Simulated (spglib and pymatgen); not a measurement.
Total pair distribution g(r) of the ideal crystal, all pairs weighted alike, broadened by a Gaussian of σ = 0.08 Å:

(r (Å), g(r)): (1.8, 0.00); (1.9, 0.05); (2.0, 0.66); (2.1, 2.41); (2.2, 2.96); (2.3, 1.25); (2.4, 1.18); (2.5, 1.76); (2.6, 1.47); (2.7, 1.38); (2.8, 0.73); (2.9, 0.32); (3.0, 0.90); (3.1, 1.47); (3.2, 0.85); (3.3, 0.19); (3.4, 0.44); (3.5, 0.94); (3.6, 0.65); (3.7, 0.67); (3.8, 0.56); (3.9, 0.32); (4.0, 0.80); (4.1, 1.43); (4.2, 1.52); (4.3, 1.17); (4.4, 1.15); (4.5, 1.13); (4.6, 1.48); (4.7, 1.19); (4.8, 0.89); (4.9, 0.73); (5.0, 1.09); (5.1, 1.42); (5.2, 1.00); (5.3, 0.91); (5.4, 0.68); (5.5, 0.92); (5.6, 1.17); (5.7, 0.75); (5.8, 0.94); (5.9, 0.87); (6.0, 0.79)

To which candidate does the pair distribution belong?
(A) Bi2O3, Pccn (No. 56), a = 5.0551 Å, b = 12.6338 Å, c = 5.5691 Å, α = β = γ = 90.00°
(B) Bi2O3, P6₃mc (No. 186), a = b = 7.6707 Å, c = 5.9256 Å, α = β = 90.00°, γ = 120.00°
(C) Bi2O3, P31c (No. 159), a = b = 7.7609 Å, c = 6.0483 Å, α = β = 90.00°, γ = 120.00°
(D) Bi2O3, P-3m1 (No. 164), a = b = 3.8535 Å, c = 5.9273 Å, α = β = 90.00°, γ = 120.00°

A, Bi2O3, Pccn (No. 56), a = 5.0551 Å, b = 12.6338 Å, c = 5.5691 Å, α = β = γ = 90.00°

Other candidates: Bi2O3, DFT-relaxed, Materials Project mp-1105780; Bi2O3, DFT-relaxed, Materials Project mp-1017552; Bi2O3, DFT-relaxed, Materials Project mp-1188316.

Structure: Materials Project mp-556549, relaxed with DFT. Analysis: spglib and pymatgen, 0.01 Å.
